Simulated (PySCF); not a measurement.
Gas-phase reaction: TaBr5 + 5 Cl2 ⇌ TaCl5 + 5 BrCl

Method: PySCF energies (xtb for GFN2) plus ideal-gas RRHO corrections (1 bar). † marks an energy on the PBE0/def2-TZVP geometry and frequencies; other levels use their own. CCSD(T) freezes the core. All species are closed-shell singlets. Ta: scalar-relativistic def2 core potential, no spin-orbit coupling. Br: all electrons, no relativistic terms. CCSD(T) isn't extrapolated to the basis-set limit.

| level | ΔH°(298 K), kJ |
|---|---|
| CCSD(T)/def2-SVP† | ___ |
| GFN2-xTB | -183 |
| M06-2X/def2-TZVP† | -204 |
| PBE0/def2-QZVP† | ___ |
| PBE0/def2-SVP† | -275 |
| r2SCAN/def2-TZVP† | -216 |
| ωB97M-V/def2-TZVP† | ___ |

Fill in the missing entries.


- CCSD(T)/def2-SVP†, ΔH°(298 K), kJ: -247
- PBE0/def2-QZVP†, ΔH°(298 K), kJ: -212
- ωB97M-V/def2-TZVP†, ΔH°(298 K), kJ: -218
